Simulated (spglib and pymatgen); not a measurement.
# V2MoO8: a form to analyse

```yaml
crystal:
  lattice:
    - [9.75946, -1.88803, 0.00000]
    - [9.75946, 1.88803, 0.00000]
    - [-0.00924, 0.00000, 3.90942]
  atoms:
    - { symbol: V, position: [0.18979, 0.18979, 0.58826] }
    - { symbol: V, position: [0.81021, 0.81021, 0.41174] }
    - { symbol: Mo, position: [0.00000, 0.00000, 0.50000] }
    - { symbol: O, position: [0.50000, 0.50000, 0.50000] }
    - { symbol: O, position: [0.00000, 0.00000, 0.00000] }
    - { symbol: O, position: [0.18860, 0.18860, 0.00625] }
    - { symbol: O, position: [0.81140, 0.81140, 0.99375] }
    - { symbol: O, position: [0.09867, 0.09867, 0.50545] }
    - { symbol: O, position: [0.90133, 0.90133, 0.49455] }
    - { symbol: O, position: [0.29085, 0.29085, 0.49240] }
    - { symbol: O, position: [0.70915, 0.70915, 0.50760] }
```

Task: Compute the reciprocal basis b1, b2, b3 (a_i·b_j = 2π δ_ij).

Result: rows in 1/Å:
```
 0.3219  -1.6640   0.0008
 0.3219   1.6640   0.0008
 0.0000   0.0000   1.6072
```

Zone volume 1.722 Å⁻³.

Task: Reduce the Γ-centred 10×10×10 Monkhorst–Pack mesh by symmetry and time reversal: how many points are left?

Result: 282 of 1000.

The structure is the DFT-relaxed one (GGA, GGA+U or r2SCAN) of Materials Project entry mp-27877. Worked out with spglib and pymatgen to 0.01 Å.
